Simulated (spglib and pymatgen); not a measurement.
Total pair distribution g(r) of the ideal crystal, all pairs weighted alike, broadened by a Gaussian of σ = 0.08 Å:

(r (Å), g(r)): (2.1, 0.00); (2.2, 0.01); (2.3, 0.25); (2.4, 1.72); (2.5, 2.60); (2.6, 2.09); (2.7, 3.32); (2.8, 2.25); (2.9, 1.88); (3.0, 2.20); (3.1, 0.96); (3.2, 0.20); (3.3, 0.55); (3.4, 0.62); (3.5, 0.15); (3.6, 0.17); (3.7, 0.88); (3.8, 1.29); (3.9, 0.57); (4.0, 0.54); (4.1, 0.96); (4.2, 1.14); (4.3, 0.74); (4.4, 0.42); (4.5, 0.89); (4.6, 1.57); (4.7, 1.50); (4.8, 1.06); (4.9, 0.95); (5.0, 1.32); (5.1, 1.68); (5.2, 1.23); (5.3, 0.83); (5.4, 0.55); (5.5, 0.74); (5.6, 1.26); (5.7, 1.00); (5.8, 0.59); (5.9, 0.80); (6.0, 1.55)

### Question
To which candidate does the pair distribution belong?
A. Zr(CuP)2, P-3m1 (No. 164), a = b = 3.7971 Å, c = 6.1526 Å, α = β = 90.00°, γ = 120.00°
B. ZrMoP, P-62m (No. 189), a = b = 6.9401 Å, c = 3.4453 Å, α = β = 90.00°, γ = 120.00°
C. ZrSiRu, P-62m (No. 189), a = b = 6.6868 Å, c = 3.6911 Å, α = β = 90.00°, γ = 120.00°
D. ZrPRu, P-62m (No. 189), a = b = 6.4544 Å, c = 3.8011 Å, α = β = 90.00°, γ = 120.00°

### Answer
D, ZrPRu, P-62m (No. 189), a = b = 6.4544 Å, c = 3.8011 Å, α = β = 90.00°, γ = 120.00°

Other candidates: Zr(CuP)2, DFT-relaxed, Materials Project mp-8219; ZrMoP, DFT-relaxed, Materials Project mp-10300; ZrSiRu, DFT-relaxed, Materials Project mp-7544.

Coordinates from mp-1178620 of the Materials Project (computed, not measured). Analysis: spglib and pymatgen, 0.01 Å.
